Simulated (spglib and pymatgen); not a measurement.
```cif
data_H14Cu2O18S2Zn3
_chemical_formula_sum 'Zn3 Cu2 H14 S2 O18'
_space_group_name_H-M_alt 'P-1'
_space_group_IT_number 2
_space_group_name_Hall '-P 1'
_cell_length_a 5.36437
_cell_length_b 6.33124
_cell_length_c 10.43328
_cell_angle_alpha 85.315
_cell_angle_beta 89.569
_cell_angle_gamma 89.640
loop_
_atom_site_label
_atom_site_type_symbol
_atom_site_symmetry_multiplicity
_atom_site_Wyckoff_symbol
_atom_site_fract_x
_atom_site_fract_y
_atom_site_fract_z
_atom_site_occupancy
Zn1 Zn 1 a 0.00000 0.00000 0.00000 1
Zn2 Zn 2 i 0.49010 0.25020 0.50480 1
Cu1 Cu 1 b 0.00000 0.00000 0.50000 1
Cu2 Cu 1 g 0.00000 0.50000 0.50000 1
H1 H 2 i 0.78380 0.64760 0.06760 1
H2 H 2 i 0.35070 0.27240 0.06470 1
H3 H 2 i 0.18620 0.66820 0.14030 1
H4 H 2 i 0.41930 0.80290 0.08850 1
H5 H 2 i 0.10740 0.21480 0.68180 1
H6 H 2 i 0.30350 0.00600 0.31660 1
H7 H 2 i 0.32300 0.49780 0.31970 1
S1 S 2 i 0.76990 0.30100 0.21950 1
O1 O 2 i 0.79020 0.27750 0.36220 1
O2 O 2 i 0.50910 0.35220 0.18470 1
O3 O 2 i 0.06730 0.52440 0.83210 1
O4 O 2 i 0.84960 0.09940 0.17050 1
O5 O 2 i 0.31980 0.00310 0.40910 1
O6 O 2 i 0.31850 0.51450 0.41130 1
O7 O 2 i 0.13660 0.23440 0.58990 1
O8 O 2 i 0.28450 0.22570 0.98290 1
O9 O 2 i 0.24640 0.81250 0.12090 1
```

Decompose the zone-centre vibrations into irreducible representations and say which are IR or Raman active.

Point group -1, 39 atoms in the primitive cell, 117 modes. Γ = 54Ag + 63Au. Acoustic: 3Au. IR active: 60Au. Raman active: 54Ag. Silent: none. (Labels as in phonopy's character tables, standard setting.)

Structure: Materials Project mp-1204058, relaxed with DFT. Analysis: spglib and pymatgen, 0.01 Å.
